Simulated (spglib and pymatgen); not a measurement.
Space group R-3m, hexagonal axes (No. 166); a = b = 3.663 Å, c = 21.891 Å, α = β = 90.00°, γ = 120.00°

```json
[
 {"atom": "K", "site": "3b", "symmetry": "-3m", "x": "0.0000", "y": "0.0000", "z": "0.5000"},
 {"atom": "Ti", "site": "3a", "symmetry": "-3m", "x": "0.0000", "y": "0.0000", "z": "0.0000"},
 {"atom": "S", "site": "6c", "symmetry": "3m", "x": "0.0000", "y": "0.0000", "z": "0.2705"}
]
```

Task: Generate every atomic position in the conventional cell.

Result: 12 atoms, in fractional coordinates:

```
atom       x       y       z
----  ------  ------  ------
K     0.0000  0.0000  0.5000
K     0.3333  0.6667  0.1667
K     0.6667  0.3333  0.8333
Ti    0.0000  0.0000  0.0000
Ti    0.3333  0.6667  0.6667
Ti    0.6667  0.3333  0.3333
S     0.0000  0.0000  0.2705
S     0.0000  0.0000  0.7295
S     0.3333  0.6667  0.3962
S     0.3333  0.6667  0.9372
S     0.6667  0.3333  0.0628
S     0.6667  0.3333  0.6038
```

Structure: Materials Project mp-1018051, relaxed with DFT. (spglib and pymatgen; tolerance 0.01 Å.)
